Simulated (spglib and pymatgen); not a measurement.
# HoNiSn structure problem

```
CELL_PARAMETERS angstrom
      7.06426     0.00000     0.00000
      0.00000     4.41782     0.00000
      0.00000     0.00000     7.64255
ATOMIC_POSITIONS crystal
  Ho 0.48685 0.25000 0.20075
  Ho 0.51315 0.75000 0.79925
  Ho 0.01315 0.75000 0.70075
  Ho 0.98685 0.25000 0.29925
  Ni 0.29623 0.75000 0.41258
  Ni 0.70377 0.25000 0.58742
  Ni 0.20377 0.25000 0.91258
  Ni 0.79623 0.75000 0.08742
  Sn 0.31235 0.25000 0.58508
  Sn 0.68765 0.75000 0.41492
  Sn 0.18765 0.75000 0.08508
  Sn 0.81235 0.25000 0.91492
```

**Question.** Compute the reciprocal basis b1, b2, b3 (a_i·b_j = 2π δ_ij).

**Answer.** rows in 1/Å:
```
0.8894  0.0000  0.0000
0.0000  1.4222  0.0000
0.0000  0.0000  0.8221
```

Zone volume 1.040 Å⁻³.

**Question.** Reduce the Γ-centred 3×5×3 Monkhorst–Pack mesh by symmetry and time reversal: how many points are left?

**Answer.** 12 of 45.

Coordinates from mp-31176 of the Materials Project (computed, not measured). Worked out with spglib and pymatgen to 0.01 Å.
